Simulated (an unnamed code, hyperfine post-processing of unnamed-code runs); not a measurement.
# Na3Li3Fe2P2C2O14: paramagnetic NMR shifts, part 2 of 2

Wanted: contact shifts and dipolar anisotropies of 7Li, 31P and 23Na in paramagnetic Na3Li3Fe2P2C2O14 at 320 K.

DFT, PBEsol+U, plane-wave PAW, default files, collinear spin, scalar-relativistic.

So far. Step 2 (Saturated spin state): Spin density in the ac plane at fractional y = 0.227, with atoms of Fe and P and O and C and Li within 0.2 Å of it.

**3. Spin flips**

Above the ordering point the moments are not free: their couplings set the Weiss constant, which scales every shift. Reversing one ion measures these couplings, and shows at once how much of each shift that ion sends.

input.yaml

```yaml
crystal:
  lattice:
    - [5.057374, 0.0, 0.0]
    - [0.070527, 6.78529, 0.0]
    - [0.427685, 0.124178, 8.657767]
  atoms:
    - { symbol: Fe, position: [0.7920672219, 0.762456976, 0.3489881115], spin: -3.4 }
    - { symbol: Fe, position: [0.223201595, 0.2468204674, 0.6445876123], spin: 3.4 }
    - { symbol: P, position: [0.730478772, 0.249907748, 0.4067545555] }
    - { symbol: P, position: [0.2859558948, 0.7529945191, 0.5865325118] }
    - { symbol: Na, position: [0.2687039931, 0.4984514521, 0.2534734643] }
    - { symbol: Na, position: [0.7349884807, 0.5044031496, 0.7447210354] }
    - { symbol: Na, position: [0.7355391872, 0.9931386737, 0.7417338907] }
    - { symbol: O, position: [0.3771908241, 0.2240467655, 0.0917111628] }
    - { symbol: O, position: [0.9482691401, 0.7489985466, 0.0635205689] }
    - { symbol: O, position: [0.5406411678, 0.775896991, 0.1727375242] }
    - { symbol: O, position: [0.85263107, 0.0793738629, 0.3072529036] }
    - { symbol: O, position: [0.7896084584, 0.4398577991, 0.3103975157] }
    - { symbol: O, position: [0.4247151948, 0.2208718647, 0.4294402544] }
    - { symbol: O, position: [0.167113768, 0.7651887384, 0.4249844118] }
    - { symbol: O, position: [0.8465585883, 0.2539951587, 0.5687388248] }
    - { symbol: O, position: [0.5923564836, 0.7547698902, 0.5626418445] }
    - { symbol: O, position: [0.199023771, 0.5655886182, 0.6800182924] }
    - { symbol: O, position: [0.1933977681, 0.9280848929, 0.690807795] }
    - { symbol: O, position: [0.4463001939, 0.2440334805, 0.8355388096] }
    - { symbol: O, position: [0.0322988549, 0.2394537086, 0.9360260686] }
    - { symbol: O, position: [0.5934093863, 0.7471450924, 0.9169865774] }
    - { symbol: C, position: [0.6966261674, 0.7570967144, 0.0491351786] }
    - { symbol: C, position: [0.2820331274, 0.235290589, 0.9566399527] }
    - { symbol: Li, position: [0.7735456945, 0.2272230336, 0.1071271524] }
    - { symbol: Li, position: [0.2596565594, 0.0261120729, 0.2775560907] }
    - { symbol: Li, position: [0.2136906373, 0.7588001945, 0.8919488904] }
magnetization:
  spin_polarized: true
kpoints:
  mp_grid: { grid: [4, 3, 3] }
scf:
  lower_state_search: "off"
  occupations: { method: fermi_dirac, width: 0.02 }
hamiltonian:
  xc: pbesol
  hubbard: [{ species: Fe, l: d, u_eff: 4 }]
output:
  efg:
    contact_densities: true
    quadrupole_moments_barn: { Na: 0.104, O: -0.02558, Li: -0.0401 }
  forces: false
```

Run with:

```sh
$ dft run input.yaml --threads 4 --pin off --max-ram 16384MiB --backend cpu --events-out ev --progress --plain --runs-dir out
```

What it wrote:

```text
[a pick of lines, long numbers rounded; other set-up, energy and force rows are left out]
[...]
atom   1  Fe V_zz =   +15.737404   η = 0.3381   by run symmetry: allowed
[...]
atom   2  Fe V_zz =   +16.347536   η = 0.2531   by run symmetry: allowed
[...]
atom   3  P  V_zz =    -0.550279   η = 0.5571   by run symmetry: allowed
[...]
atom   4  P  V_zz =    +0.271489   η = 0.8512   by run symmetry: allowed
[...]
atom   5  Na V_zz =    +0.937965   η = 0.8070   by run symmetry: allowed   C_q = +2.3587 MHz
[...]
atom   6  Na V_zz =    +0.927097   η = 0.7905   by run symmetry: allowed   C_q = +2.3314 MHz
[...]
atom   7  Na V_zz =    +0.934802   η = 0.3926   by run symmetry: allowed   C_q = +2.3508 MHz
[...]
atom   8  O  V_zz =   +11.580792   η = 0.9116   by run symmetry: allowed   C_q = -7.1630 MHz
[...]
atom   9  O  V_zz =   +10.900614   η = 0.8434   by run symmetry: allowed   C_q = -6.7423 MHz
[...]
atom  16  O  V_zz =    +8.661964   η = 0.3348   by run symmetry: allowed   C_q = -5.3576 MHz
[...]
atom  17  O  V_zz =    +8.460521   η = 0.2771   by run symmetry: allowed   C_q = -5.2330 MHz
[...]
atom  18  O  V_zz =    +8.312314   η = 0.2854   by run symmetry: allowed   C_q = -5.1413 MHz
[...]
atom  19  O  V_zz =   +11.576811   η = 0.4788   by run symmetry: allowed   C_q = -7.1605 MHz
[...]
atom  20  O  V_zz =   +11.031408   η = 0.8978   by run symmetry: allowed   C_q = -6.8232 MHz
[...]
atom  21  O  V_zz =   +11.417064   η = 0.9375   by run symmetry: allowed   C_q = -7.0617 MHz
[...]
atom  22  C  V_zz =    +2.500691   η = 0.1562   by run symmetry: allowed
[...]
atom  23  C  V_zz =    +2.484530   η = 0.1949   by run symmetry: allowed
[...]
atom  24  Li V_zz =    +0.209784   η = 0.8472   by run symmetry: allowed   C_q = -0.2034 MHz
[...]
atom  25  Li V_zz =    -0.061097   η = 0.5518   by run symmetry: allowed   C_q = +0.0592 MHz
[...]
atom  26  Li V_zz =    +0.203473   η = 0.9107   by run symmetry: allowed   C_q = -0.1973 MHz
[...]
Occupation matrices written to <dir>
```

Run time: 2.9 min. Hardware: 4 threads of Arm Neoverse V1, shared host; peak memory 1.9 GiB; 11 min of CPU time.

The parallel state has -23771.7004 eV at zero smearing. Each flip reverses one ion with all its periodic images. It gives an energy and, by half the change of the contact field, the share of that set of ions in each shift at 320 K (ppm; atoms of one site can get unlike shares):

| atom reversed | energy (eV) | change (meV) | Li(1) | Li(2) | Li(3) | P(1) | P(2) | Na(1) | Na(2) |
| --- | --- | --- | --- | --- | --- | --- | --- | --- | --- |
| Fe1 | -23771.7005 | -0.1 | 76 | -28 | 89 | 2090 | 6810 | -175 | 109 |
| Fe2 | -23771.7005 | -0.1 | 73 | 54 | 79 | 6110 | 2360 | 43 | -208 |

In mean-field theory Θ = ΔE (S + 1) / (6 S k_B), as a plain mean over the flips, not weighted by how often each ion occurs: Θ = 0 K. Couplings between an ion and its own images are missing, and in this cell images lie no farther than 1.2 times the shortest distance between magnetic ions, so couplings that may matter are lost and this Θ is not relied on. Θ = 0 is used for the shifts.

**4. Other levels of theory**

Spin transfer to the ligands hangs on how far the functional delocalises the open shell, so other levels show how much the fields depend on it.

Contact fields (T) with all moments parallel; times on 4 threads of Arm Neoverse V1, shared host.

| level | moment (μB) | time | Li(1) | Li(2) | Li(3) | P(1) | P(2) | Na(1) |
| --- | --- | --- | --- | --- | --- | --- | --- | --- |
| PBEsol +U Fe 4 eV | 8.00 | 3.1 min | 0.0355 | 0.00632 | 0.0401 | 1.95 | 2.18 | -0.0315 |
| LDA +U Fe 4 eV | 8.00 | 2.3 min | 0.0338 | 0.00522 | 0.0384 | 1.82 | 2.06 | -0.0298 |
| PBEsol +U Fe 5.3 eV | 8.00 | 3 min | 0.0322 | 0.00569 | 0.0364 | 1.85 | 2.07 | -0.0275 |

**5. Scaling to the paramagnet**

The shift is δ = B · g μB (S + 1) / (3 k_B (T − Θ)) with g = 2; at 320 K and Θ = 0 K one tesla gives 4198 ppm. The anisotropy is a sum over point dipoles on the Fe ions, scaled alike; on atoms bound to Fe, spin in their own p shell adds an anisotropy that this leaves out.

| site | nucleus | δ_iso (ppm) | reduced anisotropy (ppm) | asymmetry |
| --- | --- | --- | --- | --- |
| Li(1) | 7Li | 149 | -503 | 0.88 |
| Li(2) | 7Li | 27 | 578 | 0.53 |
| Li(3) | 7Li | 168 | -504 | 0.79 |
| P(1) | 31P | 8200 | -717 | 0.57 |
| P(2) | 31P | 9170 | -718 | 0.55 |
| Na(1) | 23Na | -132 | 504 | 0.59 |
| Na(2) | 23Na | -99 | 505 | 0.69 |
| Na(3) | 23Na | -89 | 547 | 0.54 |
| C(1) | 13C | 960 | 1800 | 0.06 |
| C(2) | 13C | 938 | 1710 | 0.04 |
| O(1) | 17O | 598 | 610 | 0.22 |
| O(2) | 17O | 5310 | 2020 | 0.04 |
| O(3) | 17O | 9540 | 3550 | 0.16 |
| O(4) | 17O | 13900 | 2720 | 0.07 |
| O(5) | 17O | 14600 | 2690 | 0.05 |
| O(6) | 17O | 11600 | 2790 | 0.19 |
| O(7) | 17O | 12200 | 3950 | 0.18 |
| O(8) | 17O | 12500 | 3930 | 0.18 |
| O(9) | 17O | 12500 | 2870 | 0.20 |
| O(10) | 17O | 14900 | 2810 | 0.06 |
| O(11) | 17O | 14100 | 2720 | 0.05 |
| O(12) | 17O | 9690 | 3530 | 0.14 |
| O(13) | 17O | 3940 | 1810 | 0.05 |
| O(14) | 17O | 430 | 631 | 0.21 |

The reduced anisotropy is δ_zz − δ_iso, with zz the principal value farthest from δ_iso. The Weiss constant adds its own doubt: exchange couplings from semilocal functionals with a U can miss even their sign, and a Θ lower by 100 K would lower every shift by 24 %.

7Li MAS at 9.4 T (155.6 MHz), 40 kHz, 320 K; contact and dipolar shift alone, no orbital or quadrupolar part; lines under 1.5 % of the strongest are left out. Lines of the NMR spectrum (strongest = 100):

| position (ppm) | label | intensity |
| --- | --- | --- |
| -622.4 | Li(1) -3 | 1.7 |
| -603.2 | Li(3) -3 | 1.7 |
| -487.7 | Li(2) -2 | 7.7 |
| -365.3 | Li(1) -2 | 10 |
| -346.0 | Li(3) -2 | 11 |
| -230.6 | Li(2) -1 | 51 |
| -108.1 | Li(1) -1 | 37 |
| -88.9 | Li(3) -1 | 35 |
| 26.6 | Li(2) centre | 88 |
| 149.0 | Li(1) centre | 98 |
| 168.3 | Li(3) centre | 100 |
| 283.7 | Li(2) +1 | 32 |
| 406.2 | Li(1) +1 | 41 |
| 425.4 | Li(3) +1 | 42 |
| 540.8 | Li(2) +2 | 15 |
| 663.3 | Li(1) +2 | 8.7 |
| 682.6 | Li(3) +2 | 7.9 |
| 798.0 | Li(2) +3 | 2.5 |

31P MAS at 9.4 T (162.2 MHz), 40 kHz, 320 K; contact and dipolar shift alone, no orbital or quadrupolar part; lines under 1.5 % of the strongest are left out. NMR lines, with heights relative to the strongest:

| position (ppm) | label | intensity |
| --- | --- | --- |
| 7211.0 | P(1) -4 | 2.3 |
| 7457.7 | P(1) -3 | 10 |
| 7704.3 | P(1) -2 | 36 |
| 7951.0 | P(1) -1 | 55 |
| 8180.5 | P(2) -4 | 2.3 |
| 8197.7 | P(1) centre | 89 |
| 8427.2 | P(2) -3 | 10 |
| 8444.3 | P(1) +1 | 100 |
| 8673.9 | P(2) -2 | 36 |
| 8691.0 | P(1) +2 | 25 |
| 8920.5 | P(2) -1 | 55 |
| 8937.7 | P(1) +3 | 5.7 |
| 9167.2 | P(2) centre | 89 |
| 9413.9 | P(2) +1 | 100 |
| 9660.5 | P(2) +2 | 24 |
| 9907.2 | P(2) +3 | 5.6 |

**6. A run that failed**

One trial run was spoilt on purpose (spin-orbit coupling on scalar files).

Changes to input.yaml since step 3:

```diff
@@ -6,4 +6,4 @@
   atoms:
-    - { symbol: Fe, position: [0.7920672219, 0.762456976, 0.3489881115], spin: -3.4 }
-    - { symbol: Fe, position: [0.223201595, 0.2468204674, 0.6445876123], spin: 3.4 }
+    - { symbol: Fe, position: [0.7920672219, 0.762456976, 0.3489881115], spin: 4.0 }
+    - { symbol: Fe, position: [0.223201595, 0.2468204674, 0.6445876123], spin: 4.0 }
     - { symbol: P, position: [0.730478772, 0.249907748, 0.4067545555] }
@@ -34,2 +34,3 @@
   spin_polarized: true
+  spin_orbit: true
 kpoints:
@@ -39,2 +40,3 @@
   occupations: { method: fermi_dirac, width: 0.02 }
+  max_iter: 50
 hamiltonian:
@@ -42,2 +44,3 @@
   hubbard: [{ species: Fe, l: d, u_eff: 4 }]
+  pseudopotentials: { kind: nc }
 output:
@@ -46,2 +49,2 @@
     quadrupole_moments_barn: { Na: 0.104, O: -0.02558, Li: -0.0401 }
-  forces: false
+  forces: true
```

What it wrote:

```text
Error: 3 input errors — fix all and re-run
  1. inconsistent input (magnetization.spin_orbit, magnetization.noncollinear): true requires noncollinear: true — spin–orbit coupling acts on 2-spinor wavefunctions; set both flags
  2. inconsistent input (magnetization.spin_orbit, hamiltonian.pseudopotentials.kind): true requires a fully-relativistic hamiltonian.pseudopotentials.kind (nc_fr or paw_fr), or kind: all_electron without datasets and paw, which then solves Dirac's equation on LAPW. paw_fr resolves this project's PAW files (source: dft) by j as it reads them
```

It took 0.03 s on 4 threads; peak memory 0.032 GiB.

The program refused it. It gives no fields.

**7. Results**

```yaml
spin_of_fe: 2.00
weiss_constant_mean_field_rough_not_used: 0 K
7li_contact_shift_at_320_k_theta_0_k: 149, 27, 168 ppm
31p_contact_shift_at_320_k_theta_0_k: 8200, 9170 ppm
23na_contact_shift_at_320_k_theta_0_k: -132, -99, -89 ppm
13c_contact_shift_at_320_k_theta_0_k: 960, 938 ppm
```

**Reading.** At 320 K the Fe moments shift 7Li on Li(1) by 149 ppm, 7Li on Li(2) by 27 ppm, 7Li on Li(3) by 168 ppm, 31P on P(1) by 8200 ppm, 31P on P(2) by 9170 ppm and 23Na on Na(1) by -132 ppm, scaled with a pure Curie law. No measured Weiss constant is at hand, and the one from single flips is too rough to scale with, so the shifts are given for a pure Curie law; each 30 K of Θ would move them by about 9 %. Over the levels shown that keep the moment, the field at Li(1) runs from 0.0322 T (PBEsol +U Fe 5.3 eV) to 0.0355 T (PBEsol +U Fe 4 eV). The shift of Na(1), Na(2) and Na(3) is negative: the spin density at the nucleus is opposite to the Fe moments, the mark of spin polarisation outweighing delocalisation. All this holds only well above the ordering temperature and the strongest exchange, neither of which is computed. The orbital (chemical) shift and the pseudocontact shift from g anisotropy are not included. The moment is taken as spin only; Fe in this state can carry an orbital part, which raises the real effective moment. For anions bound to the magnetic ion the point-dipole anisotropy lacks the spin in their own p orbitals, and their lines are broad and relax fast. On O(1) and O(14) total and valence fields differ by over a quarter of the total (by up to 0.79 times the total); that core part hangs on the functional and on the program's treatment of the cores, and where it exceeds the total neither size nor sign of the shift is settled. The dipole sum is for a spherical crystallite; bulk susceptibility, which broadens real lines, and quadrupolar couplings are left out.

[Logs are printed without paths, hosts, clocks, repeated set-up lines and the standing remarks that a program may print on its own settings, such as how far it seeks lower states.]

[Hosts, paths, dates, database ids (printed as entryN), source tags and the programs' standing remarks are cut or masked in the printed files.]
